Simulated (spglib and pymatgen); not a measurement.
## VIr₃ structure problem

Consider the following.

```xyz
8
Lattice="5.4343 0.0000 0.0000 -2.7172 4.7063 0.0000 0.0000 0.0000 4.3342" Properties=species:S:1:pos:R:3 pbc="T T T"
V      0.0000     3.1375     3.2507
V      2.7172     1.5688     1.0836
Ir     0.0000     1.5758     1.0836
Ir     2.7172     3.1304     3.2507
Ir     4.0696     0.7879     3.2507
Ir    -1.3525     3.9184     1.0836
Ir     1.3525     3.9184     1.0836
Ir     1.3647     0.7879     3.2507
```

Q: What is the symmetry of this crystal? Give space group, standard cell and sites.

A: Hexagonal, point group 6/mmm, Pearson symbol hP8; the primitive cell holds 8 atoms. Sites, in one of the equivalent choices of origin:

Space group P6₃/mmc (No. 194); a = b = 5.4343 Å, c = 4.3342 Å, α = β = 90.00°, γ = 120.00°

| atom | site | symmetry | x | y | z |
|---|---|---|---|---|---|
| V | 2d | -6m2 | 0.6667 | 0.3333 | 0.2500 |
| Ir | 6h | mm2 | 0.1674 | 0.3348 | 0.2500 |

The structure is the DFT-relaxed one (GGA, GGA+U or r2SCAN) of Materials Project entry mp-865496. Analysis: spglib and pymatgen, 0.01 Å.
